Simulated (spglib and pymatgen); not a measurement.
An unreduced description of a crystal follows.

```cif
data_Ca4O14V4
_chemical_formula_sum 'Ca4 O14 V4'
_space_group_name_H-M_alt 'P 1'
_space_group_IT_number 1
_cell_length_a 6.67744
_cell_length_b 7.03580
_cell_length_c 10.28310
_cell_angle_alpha 69.597
_cell_angle_beta 115.690
_cell_angle_gamma 63.848
loop_
_space_group_symop_operation_xyz
  'x, y, z'
loop_
_atom_site_label
_atom_site_type_symbol
_atom_site_fract_x
_atom_site_fract_y
_atom_site_fract_z
_atom_site_occupancy
Ca1 Ca 0.38363 0.35267 0.40868 1
Ca2 Ca 0.80703 0.98247 0.30388 1
Ca3 Ca 0.99803 0.33827 0.01538 1
Ca4 Ca 0.19263 0.99687 0.69718 1
O1 O 0.12663 0.71177 0.64148 1
O2 O 0.94443 0.43037 0.65648 1
O3 O 0.45343 0.03447 0.35018 1
O4 O 0.73723 0.30067 0.36238 1
O5 O 0.33583 0.29987 0.98608 1
O6 O 0.06403 0.62337 0.07108 1
O7 O 0.24623 0.90477 0.05608 1
O8 O 0.46133 0.13387 0.75978 1
O9 O 0.30413 0.71717 0.40988 1
O10 O 0.88653 0.61797 0.30268 1
O11 O 0.55583 0.76957 0.67648 1
O12 O 0.72933 0.20127 0.95278 1
O13 O 0.85483 0.03527 0.72648 1
O14 O 0.63483 0.56557 0.03608 1
V1 V 0.31913 0.37377 0.80488 1
V2 V 0.56463 0.73427 0.52318 1
V3 V 0.87153 0.96137 0.90768 1
V4 V 0.62603 0.60087 0.18938 1
```

Q: Find the space group, the conventional cell and the occupied Wyckoff positions.

A: Triclinic, point group -1, Pearson symbol aP22; the primitive cell holds 22 atoms. Sites, in one of the equivalent choices of origin:

Space group P-1 (No. 2); a = 6.677 Å, b = 6.960 Å, c = 7.036 Å, α = 85.82°, β = 63.85°, γ = 82.72°

```json
[
 {"atom": "Ca", "site": "2i", "symmetry": "1", "x": "0.2641", "y": "0.5524", "z": "0.2625"},
 {"atom": "Ca", "site": "2i", "symmetry": "1", "x": "0.2564", "y": "0.1591", "z": "0.6702"},
 {"atom": "V", "site": "2i", "symmetry": "1", "x": "0.2752", "y": "0.0514", "z": "0.1548"},
 {"atom": "V", "site": "2i", "symmetry": "1", "x": "0.8024", "y": "0.3331", "z": "0.2336"},
 {"atom": "O", "site": "2i", "symmetry": "1", "x": "0.2461", "y": "0.2148", "z": "0.3294"},
 {"atom": "O", "site": "2i", "symmetry": "1", "x": "0.6403", "y": "0.1798", "z": "0.4222"},
 {"atom": "O", "site": "2i", "symmetry": "1", "x": "0.6552", "y": "0.4464", "z": "0.1032"},
 {"atom": "O", "site": "2i", "symmetry": "1", "x": "0.1107", "y": "0.8702", "z": "0.2621"},
 {"atom": "O", "site": "2i", "symmetry": "1", "x": "0.0489", "y": "0.1998", "z": "0.0630"},
 {"atom": "O", "site": "2i", "symmetry": "1", "x": "0.4625", "y": "0.0965", "z": "0.8698"},
 {"atom": "O", "site": "2i", "symmetry": "1", "x": "0.1358", "y": "0.4939", "z": "0.6392"}
]
```

Structure: Materials Project mp-27614, relaxed with DFT. Worked out with spglib and pymatgen to 0.01 Å.
